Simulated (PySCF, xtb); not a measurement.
C2HF4, SMILES F[C](F)C(F)F (connectivity only; charge and spin as stated), charge +1, multiplicity 1. The values are those of a single conformer.

Harmonic wavenumbers (cm⁻¹) from GFN2-xTB run with xtb at its own minimum, in rising order: 85, 165, 275, 391, 472, 512, 653, 762, 1040, 1102, 1103, 1157, 1367, 1465, 2425.

Task: What does B3LYP-D3(BJ)/def2-SVP (PySCF) give at its own minimum? (The exact figures need the calculation; the answer reports its results.)

Result: 33, 205, 274, 428, 489, 578, 759, 874, 1179, 1237, 1336, 1376, 1509, 1640, 2979. Paired by order, the mean absolute difference is 135 cm⁻¹ and the zero-point energies are 18.5 and 21.3 kcal/mol.
